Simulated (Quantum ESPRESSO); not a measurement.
# Be4AlCr: parallel moments in the primitive cell

Wanted: the size of the moments of Be4AlCr in the parallel state.

Calculated with Quantum ESPRESSO 7.5; PBE; plane waves with GBRV 1.5 PBE potentials, no spin-orbit coupling.

### Step 1. The structure

It takes space group F-43m (No. 216, cubic). Conventional cell: a = 6.171 Å, b = 6.171 Å, c = 6.171 Å, α = 90.00°, β = 90.00°, γ = 90.00°. Nearest to Be lie 6 Be at 2.15 to 2.21 Å and 3 Cr at 2.56 Å and 3 Al at 2.56 Å. Nearest to Al lie 12 Be at 2.56 Å and 4 Cr at 2.67 Å. Nearest to Cr lie 12 Be at 2.56 Å and 4 Al at 2.67 Å. Farther neighbours are not listed.

As a file:

```cif
data_structure
_symmetry_space_group_name_H-M 'P 1'
_symmetry_Int_Tables_number 1
_cell_length_a 4.3637
_cell_length_b 4.3637
_cell_length_c 4.3637
_cell_angle_alpha 60.000
_cell_angle_beta 60.000
_cell_angle_gamma 60.000
_cell_volume 58.76
loop_
_atom_site_label
_atom_site_type_symbol
_atom_site_fract_x
_atom_site_fract_y
_atom_site_fract_z
_atom_site_occupancy
Be1 Be 0.37340 0.37340 0.37340 1
Be2 Be 0.87981 0.37340 0.37340 1
Be3 Be 0.37340 0.37340 0.87981 1
Be4 Be 0.37340 0.87981 0.37340 1
Al5 Al 0.75000 0.75000 0.75000 1
Cr6 Cr 0.00000 0.00000 0.00000 1
```

The cell comes from Materials Project 2023-11-01, a database of computed structures, and need not be the stable phase.

### Step 2. Run 1 (ferro +)

The signs are those of the starting moments on the seeded atoms, the atoms that are given a moment.

ASE passes magmoms on as starting_magnetization. pw.x reads values of 1 or more as Bohr magnetons; where all are smaller, it reads them as fractions of the valence charge.

Input file pw.py:

```python
from ase import Atoms
from ase.calculators.espresso import Espresso, EspressoProfile

atoms = Atoms(['Be', 'Be', 'Be', 'Be', 'Al', 'Cr'],
    cell=[[0.0, 3.085597, 3.085597],
         [3.085597, 0.0, 3.085597],
         [3.085597, 3.085597, 0.0]],
    scaled_positions=[[0.37339667, 0.37339667, 0.37339667],
         [0.87981, 0.37339667, 0.37339667],
         [0.37339667, 0.37339667, 0.87981],
         [0.37339667, 0.87981, 0.37339667],
         [0.75, 0.75, 0.75],
         [0.0, 0.0, 0.0]],
    pbc=True,
    magmoms=[0.0, 0.0, 0.0, 0.0, 0.0, 2.5])
input_data = {
    'control': {'calculation': 'scf', 'prefix': 'pwscf', 'outdir': './tmp', 'disk_io': 'nowf'},
    'system': {'ecutwfc': 40.0, 'ecutrho': 480.0, 'nbnd': 27, 'occupations': 'smearing', 'smearing': 'mp', 'degauss': 0.00999582, 'nspin': 2},
    'electrons': {'conv_thr': 1.2e-08, 'electron_maxstep': 150, 'mixing_beta': 0.3},
}
atoms.calc = Espresso(
    profile=EspressoProfile(command='mpirun -n 2 pw.x -nk 2', pseudo_dir='pseudo'),
    pseudopotentials={'Be': 'be_pbe_v1.4.uspp.F.UPF', 'Al': 'al_pbe_v1.uspp.F.UPF', 'Cr': 'cr_pbe_v1.5.uspp.F.UPF'},
    input_data=input_data,
    kpts=(8, 8, 8),
    koffset=(0, 0, 0))
energy = atoms.get_potential_energy(force_consistent=True)
print(f'free energy: {energy:.6f} eV')
print('site moments (muB):', atoms.get_magnetic_moments().round(3))
```

Input file espresso.pwi:

```
&CONTROL
   calculation      = 'scf'
   outdir           = './tmp'
   prefix           = 'pwscf'
   disk_io          = 'nowf'
   pseudo_dir       = 'pseudo'
/
&SYSTEM
   nbnd             = 27
   ecutwfc          = 40.0
   ecutrho          = 480.0
   occupations      = 'smearing'
   degauss          = 0.00999582
   smearing         = 'mp'
   nspin            = 2
   starting_magnetization(1) = 0.0
   starting_magnetization(2) = 0.0
   starting_magnetization(3) = 2.5
   ntyp             = 3
   nat              = 6
   ibrav            = 0
/
&ELECTRONS
   electron_maxstep = 150
   conv_thr         = 1.2e-08
   mixing_beta      = 0.3
/
&IONS
/
&CELL
/
&FCP
/
&RISM
/
ATOMIC_SPECIES
Be  9.0121831 be_pbe_v1.4.uspp.F.UPF
Al  26.9815385 al_pbe_v1.uspp.F.UPF
Cr  51.9961 cr_pbe_v1.5.uspp.F.UPF

K_POINTS automatic
8 8 8  0 0 0

CELL_PARAMETERS angstrom
0.00000000000000 3.08559700000000 3.08559700000000
3.08559700000000 0.00000000000000 3.08559700000000
3.08559700000000 3.08559700000000 0.00000000000000

ATOMIC_POSITIONS angstrom
Be  2.3043032895 2.3043032895 2.3043032895  
Be  2.3043032895 3.8668907413 3.8668907413  
Be  3.8668907413 3.8668907413 2.3043032895  
Be  3.8668907413 2.3043032895 3.8668907413  
Al  4.6283955000 4.6283955000 4.6283955000  
Cr  0.0000000000 0.0000000000 0.0000000000
```

Launch:

```sh
OMP_NUM_THREADS=1 python3 pw.py > pw.log
```

The log of the run:

```text
free energy: -4016.800416 eV
site moments (muB): [0.003 0.003 0.003 0.003 0.028 2.486]

--- espresso.pwo ---
Program PWSCF v.7.5 starts

Warning: card &CELL ignored
Warning: card &FCP ignored
Warning: card &RISM ignored

     Message from routine setup:
     using ibrav=0 with symmetry is DISCOURAGED, use correct ibrav instead

     K-points division:     npool     =       2
     Subspace diagonalization in iterative solution of the eigenvalue problem:

     G-vector sticks info
     --------------------
     sticks:   dense  smooth     PW     G-vecs:    dense   smooth      PW
     Sum        2245     745    235                70481    13539    2277

     Using Slab Decomposition

     bravais-lattice index     =            0
     lattice parameter (alat)  =       8.2462  a.u.
     unit-cell volume          =     396.5009 (a.u.)^3
     number of atoms/cell      =            6
     number of atomic types    =            3
     number of electrons       =        33.00
     number of Kohn-Sham states=           27
     kinetic-energy cutoff     =      40.0000  Ry
     charge density cutoff     =     480.0000  Ry
     scf convergence threshold =      1.2E-08
     mixing beta               =       0.3000
     number of iterations used =            8  plain     mixing
     Exchange-correlation=  SLA  PW   PBX  PBC
                           (   1   4   3   4   0   0   0)

     celldm(1)=   8.246185  celldm(2)=   0.000000  celldm(3)=   0.000000
     celldm(4)=   0.000000  celldm(5)=   0.000000  celldm(6)=   0.000000

     crystal axes: (cart. coord. in units of alat)
               a(1) = (   0.000000   0.707107   0.707107 )
               a(2) = (   0.707107   0.000000   0.707107 )
               a(3) = (   0.707107   0.707107   0.000000 )

     reciprocal axes: (cart. coord. in units 2 pi/alat)
               b(1) = ( -0.707107  0.707107  0.707107 )
               b(2) = (  0.707107 -0.707107  0.707107 )
               b(3) = (  0.707107  0.707107 -0.707107 )

     PseudoPot. # 1 for Be read from file:
     be_pbe_v1.4.uspp.F.UPF
     Pseudo is Ultrasoft, Zval =  4.0
     Generated by new atomic code, or converted to UPF format
     Using radial grid of  769 points,  6 beta functions with:
                l(1) =   0
                l(2) =   0
                l(3) =   0
                l(4) =   1
                l(5) =   1
                l(6) =   2
     Q(r) pseudized with 10 coefficients,  rinner =    1.000   1.000   1.000
                                                       1.000   1.000

     PseudoPot. # 2 for Al read from file:
     al_pbe_v1.uspp.F.UPF
     Pseudo is Ultrasoft + core correction, Zval =  3.0
     Generated by new atomic code, or converted to UPF format
     Using radial grid of  893 points,  3 beta functions with:
                l(1) =   0
                l(2) =   1
                l(3) =   2
     Q(r) pseudized with  8 coefficients,  rinner =    0.900   0.900   0.900
                                                       0.900   0.900

     PseudoPot. # 3 for Cr read from file:
     cr_pbe_v1.5.uspp.F.UPF
     Pseudo is Ultrasoft + core correction, Zval = 14.0
     Generated by new atomic code, or converted to UPF format
     Using radial grid of  857 points,  6 beta functions with:
                l(1) =   0
                l(2) =   0
                l(3) =   1
                l(4) =   1
                l(5) =   2
                l(6) =   2
     Q(r) pseudized with  8 coefficients,  rinner =    0.950   0.950   0.950
                                                       0.950   0.950

     atomic species   valence    mass     pseudopotential
     Be                4.00     9.01218     Be( 1.00)
     Al                3.00    26.98154     Al( 1.00)
     Cr               14.00    51.99610     Cr( 1.00)

     Starting magnetic structure
     atomic species   magnetization
     Be              0.000
     Al              0.000
     Cr              0.179

     24 Sym. Ops. (no inversion) found

   Cartesian axes

     site n.     atom                  positions (alat units)
         1        Be     tau(   1) = (   0.5280626   0.5280626   0.5280626  )
         2        Be     tau(   2) = (   0.5280626   0.8861509   0.8861509  )
         3        Be     tau(   3) = (   0.8861509   0.8861509   0.5280626  )
         4        Be     tau(   4) = (   0.8861509   0.5280626   0.8861509  )
         5        Al     tau(   5) = (   1.0606602   1.0606602   1.0606602  )
         6        Cr     tau(   6) = (   0.0000000   0.0000000   0.0000000  )

     number of k points=    29  Methfessel-Paxton smearing, width (Ry)=  0.0100
                       cart. coord. in units 2pi/alat
        k(    1) = (   0.0000000   0.0000000   0.0000000), wk =   0.0019531
        k(    2) = (   0.0883883   0.0883883  -0.0883883), wk =   0.0156250
        k(    3) = (   0.1767767   0.1767767  -0.1767767), wk =   0.0156250
        k(    4) = (   0.2651650   0.2651650  -0.2651650), wk =   0.0156250
        k(    5) = (  -0.3535534  -0.3535534   0.3535534), wk =   0.0078125
        [... 24 further k-points ...]

     Dense  grid:    70481 G-vectors     FFT dimensions: (  60,  60,  60)

     Smooth grid:    13539 G-vectors     FFT dimensions: (  36,  36,  36)

     Check: negative core charge=   -0.000005
     Generating pointlists ...
     new r_m :   0.2036 (alat units)  1.6790 (a.u.) for type    1
     new r_m :   0.2421 (alat units)  1.9967 (a.u.) for type    2
     new r_m :   0.2416 (alat units)  1.9921 (a.u.) for type    3

     Initial potential from superposition of free atoms

     starting charge      31.9969, renormalised to      33.0000

     negative rho (up, down):  3.500E-04 2.421E-04
     Starting wfcs are   34 randomized atomic wfcs

     Self-consistent Calculation

     iteration #  1     ecut=    40.00 Ry     beta= 0.30
     Davidson diagonalization with overlap
     ethr =  1.00E-02,  avg # of iterations =  3.3

     negative rho (up, down):  3.153E-04 6.731E-04

     total energy              =    -294.91279803 Ry
     estimated scf accuracy    <       1.02816557 Ry

     total magnetization       =     2.56 Bohr mag/cell
     absolute magnetization    =     2.58 Bohr mag/cell

     iteration #  2     ecut=    40.00 Ry     beta= 0.30
     Davidson diagonalization with overlap
     ethr =  3.12E-03,  avg # of iterations =  2.0

     negative rho (up, down):  2.489E-04 3.800E-04

     total energy              =    -294.88592161 Ry
     estimated scf accuracy    <       3.25404623 Ry

     total magnetization       =     1.85 Bohr mag/cell
     absolute magnetization    =     1.94 Bohr mag/cell

     iteration #  3     ecut=    40.00 Ry     beta= 0.30
     Davidson diagonalization with overlap
     ethr =  3.12E-03,  avg # of iterations =  1.1

     negative rho (up, down):  1.185E-04 1.859E-03

     total energy              =    -295.21621168 Ry
     estimated scf accuracy    <       0.07495731 Ry

     total magnetization       =     2.93 Bohr mag/cell
     absolute magnetization    =     3.00 Bohr mag/cell

     [... further iterations left out ...]

     iteration #  9     ecut=    40.00 Ry     beta= 0.30
     Davidson diagonalization with overlap
     ethr =  7.64E-08,  avg # of iterations =  2.0

     negative rho (up, down):  0.000E+00 3.519E-03

     total energy              =    -295.22940926 Ry
     estimated scf accuracy    <       0.00000594 Ry

     total magnetization       =     3.00 Bohr mag/cell
     absolute magnetization    =     3.28 Bohr mag/cell

     iteration # 10     ecut=    40.00 Ry     beta= 0.30
     Davidson diagonalization with overlap
     ethr =  1.80E-08,  avg # of iterations =  2.0

     negative rho (up, down):  0.000E+00 3.521E-03

     total energy              =    -295.22941075 Ry
     estimated scf accuracy    <       0.00000044 Ry

     total magnetization       =     3.00 Bohr mag/cell
     absolute magnetization    =     3.28 Bohr mag/cell

     iteration # 11     ecut=    40.00 Ry     beta= 0.30
     Davidson diagonalization with overlap
     ethr =  1.33E-09,  avg # of iterations =  2.1

     negative rho (up, down):  0.000E+00 3.520E-03

     total energy              =    -295.22941100 Ry
     estimated scf accuracy    <       0.00000002 Ry

     total magnetization       =     3.00 Bohr mag/cell
     absolute magnetization    =     3.28 Bohr mag/cell

     iteration # 12     ecut=    40.00 Ry     beta= 0.30
     Davidson diagonalization with overlap
     ethr =  5.85E-11,  avg # of iterations =  2.0

     negative rho (up, down):  0.000E+00 3.520E-03

     Magnetic moment per site  (integrated on atomic sphere of radius R)
     atom   1 (R=0.204)  charge=  2.9912  magn=  0.0028
     atom   2 (R=0.204)  charge=  2.9912  magn=  0.0028
     atom   3 (R=0.204)  charge=  2.9912  magn=  0.0028
     atom   4 (R=0.204)  charge=  2.9912  magn=  0.0028
     atom   5 (R=0.242)  charge=  1.3109  magn=  0.0279
     atom   6 (R=0.242)  charge= 12.3001  magn=  2.4862

     End of self-consistent calculation

     [... lines left out ...]
     the Fermi energy is    10.4655 ev

!    total energy              =    -295.22941101 Ry
     estimated scf accuracy    <          7.3E-10 Ry
     smearing contrib. (-TS)   =       0.00002643 Ry
     internal energy E=F+TS    =    -295.22943744 Ry

     The total energy is F=E-TS. E is the sum of the following terms:
     one-electron contribution =    -164.53005823 Ry
     hartree contribution      =      76.53839880 Ry
     xc contribution           =     -47.33719222 Ry
     ewald contribution        =    -159.90058579 Ry

     total magnetization       =     3.00 Bohr mag/cell
     absolute magnetization    =     3.28 Bohr mag/cell

     convergence has been achieved in  12 iterations

=------------------------------------------------------------------------------=
   JOB DONE.
=------------------------------------------------------------------------------=
```

Elapsed: 43 s, on 2 MPI ranks of Arm Neoverse V1, shared host; peak memory 0.51 GiB.

Spin moment in the atom's sphere by atom:

```csv
atom,spin moment in the atom's sphere (μB)
Be1,0.00
Be2,0.00
Be3,0.00
Be4,0.00
Al5,0.03
Cr6,2.49
```

This step gave:

* smearing term TS: -3.60e-4 eV
* magnetization: 3.001 μB
* absolute magnetization: 3.283 μB
* final state: ferromagnetic

(Part 1 of 2 ends here.)

[Logs and program files are shortened in this print: banners, set-up blocks, solver, clock and traceback lines can be left out without a mark of their own.]

[Logs are printed without paths, hosts, clocks, repeated set-up lines and the standing remarks that a program may print on its own settings, such as how far it seeks lower states.]

[Hosts, paths, dates, database ids (printed as entryN), source tags and the programs' standing remarks are cut or masked in the printed files.]

[Where a cell is said to come from a database of computed structures, the database is the Materials Project.]
